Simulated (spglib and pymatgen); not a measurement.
Sc6CoTe2: one structure

A powder of Sc$_{6}$CoTe$_{2}$ is hexagonal.

Simulated powder pattern, Ag Kα, λ = 0.560885 Å (kinematic, ideal powder, no thermal factors, no anomalous dispersion; the 18 strongest lines at most, above 1 %, up to 2θ = 30°):

```json
[
 {"2θ (°)": "8.32", "I/Imax (%)": "70"},
 {"2θ (°)": "8.50", "I/Imax (%)": "17"},
 {"2θ (°)": "9.77", "I/Imax (%)": "24"},
 {"2θ (°)": "11.91", "I/Imax (%)": "100"},
 {"2θ (°)": "12.73", "I/Imax (%)": "39"},
 {"2θ (°)": "12.84", "I/Imax (%)": "88"},
 {"2θ (°)": "14.44", "I/Imax (%)": "67"},
 {"2θ (°)": "15.32", "I/Imax (%)": "74"},
 {"2θ (°)": "16.69", "I/Imax (%)": "17"},
 {"2θ (°)": "17.04", "I/Imax (%)": "26"},
 {"2θ (°)": "18.99", "I/Imax (%)": "17"},
 {"2θ (°)": "19.37", "I/Imax (%)": "14"},
 {"2θ (°)": "21.33", "I/Imax (%)": "17"},
 {"2θ (°)": "22.14", "I/Imax (%)": "26"},
 {"2θ (°)": "22.41", "I/Imax (%)": "36"},
 {"2θ (°)": "22.73", "I/Imax (%)": "35"},
 {"2θ (°)": "23.75", "I/Imax (%)": "29"},
 {"2θ (°)": "28.07", "I/Imax (%)": "24"}
]
```

### Question
What lattice and cell parameters give these lines?

### Answer
Centring P, a = 7.7294 Å, b = 7.7294 Å, c = 3.7849 Å, α = 90.00°, β = 90.00°, γ = 120.00°. Lines: 8.32° (1 1 -2 0), 8.50° (0001), 9.77° (1 0 -1 1), 11.91° (1 1 -2 1), 12.73° (2 1 -3 0), 12.84° (2 0 -2 1), 14.44° (3 0 -3 0), 15.32° (2 1 -3 1), 16.69° (2 2 -4 0), 17.04° (0002), 18.99° (1 1 -2 2), 19.37° (3 1 -4 1), 21.33° (2 1 -3 2), 22.14° (4 1 -5 0), 22.41° (3 0 -3 2), 22.73° (3 2 -5 1), 23.75° (4 1 -5 1), 28.07° (4 1 -5 2). The structure behind the pattern has space group P-62m (No. 189); the lines alone need not fix it.

The structure is the DFT-relaxed one (GGA, GGA+U or r2SCAN) of Materials Project entry mp-1206267. Worked out with spglib and pymatgen to 0.01 Å.
